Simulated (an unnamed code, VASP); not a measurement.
# Cross-check of Ca2AsF between VASP and the unnamed code, part 2 of 2

Aim: how closely do two programs agree when they are given the same cell, functional and k mesh? The cell is invented: As first built, before any earlier steps moved the atoms: it takes the Ca2NF structure with some of its atoms replaced by other elements, volume scaled by an estimate. It may not be a known or stable phase. The cell comes out of the VASP series on this material, whose earlier steps may have relaxed, scaled or displaced it; both programs get it as it stands.

VASP 6.6.1 and the unnamed code.

So far. Step 3 (VASP: band structure, revPBE): Spin-orbit coupling is off here; it would split degenerate levels, and it lifts a valence top of As p states by about 0.1 eV.

### Step 4. Side by side

Known differences besides the PAW data sets themselves: the data sets hold 42 valence electrons in the unnamed code (default PAW (the set named soft_2) files) and 32 in VASP; the cutoff is 420 eV in the unnamed code and 520 eV in VASP; the unnamed code makes its cores anew for this functional, VASP keeps those of its PBE data sets; VASP leaves aspherical gradient terms in its spheres out (LASPH is not set), the unnamed code keeps them. Total energies have different zeros and are not compared.

Both answers:

```csv
quantity,unnamed code,VASP,difference
pressure (GPa),-0.10,-0.01,-0.10
gap over the path points (eV),0.933,0.925,+0.008
```

Levels at points of the path, from each program's valence-band top (eV; 4 filled, then empty):

```
k (reciprocal lattice)                                 unnamed                                    VASP
     0.000 0.000 0.000    -4.89 -1.43 0.00 0.00 0.93 2.99 2.99    -4.89 -1.43 0.00 0.00 0.93 2.98 2.98
     0.133 0.000 0.000  -4.90 -1.40 -0.59 -0.07 1.30 2.87 3.21  -4.90 -1.40 -0.59 -0.07 1.29 2.86 3.21
     0.300 0.000 0.000  -4.82 -1.60 -1.21 -0.26 1.91 2.50 3.68  -4.82 -1.61 -1.22 -0.26 1.90 2.49 3.68
     0.467 0.000 0.000  -4.77 -2.15 -1.05 -0.36 2.17 2.80 3.12  -4.77 -2.15 -1.05 -0.36 2.17 2.79 3.12
    0.500 0.039 -0.039  -4.77 -2.13 -1.03 -0.49 2.25 2.95 3.04  -4.76 -2.13 -1.03 -0.49 2.25 2.94 3.03
    0.500 0.103 -0.103  -4.76 -1.91 -1.01 -0.97 2.50 3.13 3.24  -4.76 -1.92 -1.01 -0.97 2.49 3.13 3.23
    0.500 0.167 -0.167  -4.77 -1.55 -1.51 -0.90 2.48 3.19 3.53  -4.76 -1.56 -1.51 -0.91 2.47 3.19 3.53
     0.766 0.500 0.234  -4.78 -1.72 -1.12 -0.93 2.39 2.81 3.21  -4.78 -1.72 -1.12 -0.93 2.38 2.80 3.20
     0.664 0.500 0.336  -4.79 -1.43 -1.28 -0.44 2.46 2.47 2.74  -4.79 -1.43 -1.29 -0.44 2.45 2.47 2.73
     0.561 0.500 0.439  -4.76 -2.08 -0.34 -0.10 2.27 2.79 3.35  -4.75 -2.08 -0.34 -0.10 2.26 2.79 3.35
```

At this near-relaxed geometry the largest component of a force difference is 22 meV/Å. Among the levels compared (up to four filled and three empty ones at each point), filled levels agree within 9 meV and empty ones within 10 meV. The unnamed code's pressure holds a Pulay correction of 0.12 GPa; VASP's holds none.

### Step 5. The unnamed code: single point, revPBE

With cell and atoms fixed, the geometry can't cause a difference; cores, projectors, grids and the points listed under the comparison can.

The cell comes out of the VASP series on this material, whose earlier steps may have relaxed, scaled or displaced it; both programs get it as it stands.

File input.yaml:

```yaml
crystal:
  lattice:
    - [2.111344234, 1.2189849389, 6.1721939829]
    - [-2.111344234, 1.2189849389, 6.1721939829]
    - [0.0, -2.4379698778, 6.1721939829]
  atoms:
    - { symbol: As, position: [0.0, 0.0, 0.0] }
    - { symbol: Ca, position: [0.251059824, 0.251059824, 0.251059824] }
    - { symbol: Ca, position: [0.748940176, 0.748940176, 0.748940176] }
    - { symbol: F, position: [0.5, 0.5, 0.5] }
hamiltonian:
  xc: revpbe
  pseudopotentials: { kind: paw }
kpoints:
  mp_grid: { grid: [9, 9, 9] }
scf:
  occupations: { method: tetrahedron }
output:
  forces: true
  stress: true
  write_density: true
  write_potential: true
  elf: true
  volumetric_format: npy
```

Command:

```sh
$ dft run input.yaml --threads 2 --pin off --max-ram 4608MiB --backend cpu --events-out ev --progress --plain --runs-dir out
```

Numbers of over 12 decimals in the logs are rounded to 6 here.

Output:

```text
Warning: output.forces, output.stress, relax.cell or npt_langevin: where a Kohn–Sham band that disperses or a degenerate level is filled in part under the method tetrahedron, the forces or the stress that this run publishes need not agree with its energy (scf.occupations.method in the input reference, under Limitations); prefer a smearing scheme for the forces or the stress
[...]
k-point 0: bands = [... 17 lower, 1.8752, 5.3364, 6.7638, 6.7638, 7.6978, 9.7507, 9.7507, 10.3578, ... 1 higher]
  k-point 1: bands = [... 17 lower, 1.8706, 5.3577, 6.3162, 6.7109, 7.9850, 9.6689, 9.9099, 10.4725, ... 1 higher]
  k-point 2: bands = [... 17 lower, 1.8963, 5.4332, 5.6196, 6.5916, 8.3847, 9.4285, 10.3208, 10.5902, ... 1 higher]
  k-point 84: bands = [... 17 lower, 2.0081, 4.7019, 6.3994, 6.6726, 9.0192, 9.5390, 10.1367, 10.3778, ... 1 higher]
[key lines of the parts left out:]
SCF converged after 8 iterations
Free energy (F): -9315.176720 eV
Fermi energy:    6.763825 eV
P = ⅓ Tr σ = -0.1033 GPa (-1.033 kbar)
```

It took 12 s on 2 threads of Arm Neoverse N1, shared host; peak memory 0.44 GiB; 24 s of CPU time.

The run ends at a pressure of -0.10 GPa, with forces up to 0.0098 eV/Å.

### Step 6. VASP: single point, revPBE

The same cell, functional, mesh and smearing now go to VASP, with its own data sets and cutoff.

File INCAR:

```
SYSTEM = Ca2AsF
PREC = Accurate
ENCUT = 520
EDIFF = 1E-06
NELM = 100
ISMEAR = -5
SIGMA = 0.05
LREAL = .FALSE.
ALGO = Normal
GGA = RE
NBANDS = 30
LORBIT = 11
LWAVE = .FALSE.
LCHARG = .FALSE.
KPAR = 2
NEDOS = 2001
```

File POSCAR:

```
Ca2AsF
1.0
    2.1113442340      1.2189849389      6.1721939829
   -2.1113442340      1.2189849389      6.1721939829
    0.0000000000     -2.4379698778      6.1721939829
As Ca F
1 2 1
Direct
    0.0000000000      0.0000000000      0.0000000000
    0.2510598240      0.2510598240      0.2510598240
    0.7489401760      0.7489401760      0.7489401760
    0.5000000000      0.5000000000      0.5000000000
```

File KPOINTS:

```
Automatic mesh
0
Gamma
9 9 9
0 0 0
```

Potentials, in the order of the species: As, Ca_sv and F (PBE family, release 64).

Command:

```sh
$ mpirun -np 2 vasp_std
```

Output:

```text
[banner, memory and clock lines left out]
running    2 mpi-ranks, on    1 nodes
[...]
[... a notice as in an earlier step ...]

 LDA part: xc-table for (Slater+PW92), standard interpolation
 POSCAR, INCAR and KPOINTS ok, starting setup
[...]
entering main loop
       N       E                     dE             d eps       ncg     rms          rms(c)
DAV:   1     0.286844698584E+03    0.28684E+03   -0.15293E+04  5100   0.101E+03
DAV:   2     0.156416711471E+01   -0.28528E+03   -0.27135E+03  5686   0.301E+02
DAV:   3    -0.169480474495E+02   -0.18512E+02   -0.18262E+02  7470   0.698E+01
DAV:   4    -0.186731443780E+02   -0.17251E+01   -0.17157E+01  8130   0.137E+01
[...]
DAV:  12    -0.172780927142E+02   -0.29718E-04   -0.78355E-05  5944   0.545E-02    0.528E-03
DAV:  13    -0.172780956649E+02   -0.29507E-05   -0.79824E-06  7038   0.139E-02    0.327E-03
DAV:  14    -0.172780962679E+02   -0.60298E-06   -0.16778E-06  5194   0.722E-03
   1 F= -.17278096E+02 E0= -.17278096E+02  d E =0.000000E+00
```

OUTCAR, selected parts (step 6):

```text
  Total        0.0004793      0.0004793     -0.0130997     -0.0000000      0.0000000      0.0000000
  in kB        0.0080578      0.0080577     -0.2202040     -0.0000000      0.0000000      0.0000000
  external PRESSURE =      -0.0680295 kB  Pullay stress =       0.0000000 kB

 POSITION                                       TOTAL-FORCE (eV/Angst)
 -----------------------------------------------------------------------------------
      0.00000      0.00000      0.00000        -0.000000     -0.000000     -0.000000
      0.00000      0.00000      4.64877        -0.000000     -0.000000     -0.011799
      0.00000      0.00000     13.86781        -0.000000     -0.000000      0.011799
      0.00000      0.00000      9.25829         0.000000      0.000000     -0.000000
 -----------------------------------------------------------------------------------
    total drift:                                0.000000      0.000000     -0.000000

  FREE ENERGIE OF THE ION-ELECTRON SYSTEM (eV)
  ---------------------------------------------------
  free  energy   TOTEN  =       -17.2780962679 eV

  energy  without entropy=      -17.2780962679  energy(sigma->0) =      -17.27809627

[... 1 part as in an earlier step ...]

[... 2 further parts left out ...]
[key lines of the parts left out:]
E-fermi :   2.7046
```

The gap is read on the k-mesh alone, so it is an upper bound where the band edges lie off the mesh.

### Step 7. Comparison

The two programs side by side:

| quantity | unnamed code | VASP | difference |
| --- | --- | --- | --- |
| pressure (GPa) | -0.10 | -0.01 | -0.10 |
| gap on the k mesh (eV) | 0.934 | 0.925 | +0.009 |

At this near-relaxed geometry the largest component of a force difference is 22 meV/Å. The unnamed code's pressure holds a Pulay correction of 0.12 GPa; VASP's holds none.

### Step 8. What came out

| Item | Value |
| --- | --- |
| difference in gap over the path points (band structure, revPBE) | 0.0083 eV |
| r.m.s. force difference (band structure, revPBE) | 8.9 meV/Å |
| difference in gap on the k mesh (single point, revPBE) | 0.0086 eV |
| r.m.s. force difference (single point, revPBE) | 8.8 meV/Å |

In words: The r.m.s. force difference is 8.9 meV/Å (band structure, revPBE), within the 12 meV/Å picked in this series as the mark of a large difference. How closely two codes agree says nothing of how well the functional describes the real material.

[Lines on the potential files, build, host, timing and source positions are cut from VASP's logs without a mark.]

[Logs are printed without paths, hosts, clocks, repeated set-up lines and the standing remarks that a program may print on its own settings, such as how far it seeks lower states.]

[Hosts, paths, dates, database ids (printed as entryN), source tags and the programs' standing remarks are cut or masked in the printed files.]
